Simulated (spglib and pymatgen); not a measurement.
```cif
data_Ge8Rh8Y12
_chemical_formula_sum 'Y12 Ge8 Rh8'
_space_group_name_H-M_alt 'Pbcm'
_space_group_IT_number 57
_space_group_name_Hall '-P 2c 2b'
_cell_length_a 5.57340
_cell_length_b 7.79655
_cell_length_c 13.25150
_cell_angle_alpha 90.000
_cell_angle_beta 90.000
_cell_angle_gamma 90.000
loop_
_space_group_symop_operation_xyz
  'x, y, z'
  '-x, -y, -z'
  '-x, -y, z+1/2'
  'x, y, -z+1/2'
  'x, -y+1/2, -z'
  '-x, y+1/2, z'
  '-x, y+1/2, -z+1/2'
  'x, -y+1/2, z+1/2'
loop_
_atom_site_label
_atom_site_type_symbol
_atom_site_symmetry_multiplicity
_atom_site_Wyckoff_symbol
_atom_site_fract_x
_atom_site_fract_y
_atom_site_fract_z
_atom_site_occupancy
Y1 Y 4 d 0.62944 0.26113 0.25000 1
Y2 Y 8 e 0.14428 0.39708 0.10073 1
Ge1 Ge 4 d 0.13206 0.11323 0.25000 1
Ge2 Ge 4 c 0.65559 0.25000 0.00000 1
Rh1 Rh 8 e 0.37165 0.04115 0.09169 1
```

Question: List the strongest reflections for Cu Kα radiation (λ = 1.54184 Å).

Answer: Simulated powder pattern, Cu Kα, λ = 1.54184 Å (kinematic, ideal powder, no thermal factors, no anomalous dispersion; the 30 strongest lines at most, above 1 %, up to 2θ = 90°):

```csv
2θ (°),d (Å),I/Imax (%),hkl
15.90,5.573,14,(100)
20.71,4.290,14,(111)
26.53,3.360,8.8,(022)
30.59,2.923,10,(023)
33.50,2.675,39,(114)
34.17,2.624,35,(210)
34.65,2.588,54,(123)
34.85,2.574,21,(211)
35.56,2.524,47,(024)
38.21,2.355,65,(130)
39.18,2.300,21,(124)
39.96,2.256,100,(213)
40.86,2.209,30,(006)
43.55,2.078,21,(133)
44.02,2.057,13,(214)
45.69,1.986,8.7,(116)
47.30,1.922,9.1,(026)
49.54,1.840,18,(140)
53.99,1.698,8.6,(143)
57.18,1.611,15,(136)
58.90,1.568,18,(323)
60.28,1.535,11,(217)
62.02,1.496,7.6,(324)
66.79,1.401,9.0,(218)
67.19,1.393,12,(400)
69.96,1.345,11,(340)
73.79,1.284,10,(219)
76.40,1.247,8.8,(063)
78.39,1.220,7.6,(424)
81.72,1.178,7.7,(406)
```

Coordinates from mp-1207848 of the Materials Project (computed, not measured). By spglib and pymatgen, symprec 0.01 Å.
